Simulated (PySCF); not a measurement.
Gas-phase reaction: In(CH3)3.NH3 ⇌ In(CH3)2NH2 + 2 H2 + C

Computed with PySCF and rigid-rotor harmonic-oscillator thermochemistry at 1 bar. † marks an energy on the PBE0/def2-TZVP geometry and frequencies; other levels use their own. MP2 and CCSD(T) freeze the core. Open shells (unrestricted): C (multiplicity 3); the rest are closed-shell singlets. Spin-orbit splitting is ignored; it lowers the true energy and changes the entropy of C. B3LYP is the form with VWN-RPA correlation. In: scalar-relativistic def2 core potential, no spin-orbit coupling. Adducts (In(CH3)3.NH3) have no counterpoise correction, and HF, PBE, BLYP, B3LYP and PBE0 lack dispersion. In(CH3)3.NH3, In(CH3)2NH2: computed as isolated molecules; such fragments, hydroxides, amides, oligomers or adducts are transient or little studied in the gas. MP2 isn't extrapolated to the basis-set limit. CCSD(T) isn't extrapolated to the basis-set limit.

```tsv
level	ΔH°(298 K), kJ
B3LYP/def2-TZVP†	777
BLYP/def2-TZVP†	…
CCSD(T)/def2-SVP†	799
HF/def2-TZVP†	…
MP2/def2-SVP†	826
MP2/def2-TZVPP†	817
PBE0/def2-SVP†	864
PBE0/def2-TZVP	828
r2SCAN/def2-TZVP†	…
ωB97M-V/def2-TZVP†	812
ωB97X-V/def2-TZVP†	…
```

Task: Fill in the missing entries.

Result: 
- BLYP/def2-TZVP†, ΔH°(298 K), kJ: 757
- HF/def2-TZVP†, ΔH°(298 K), kJ: 611
- r2SCAN/def2-TZVP†, ΔH°(298 K), kJ: 808
- ωB97X-V/def2-TZVP†, ΔH°(298 K), kJ: 811
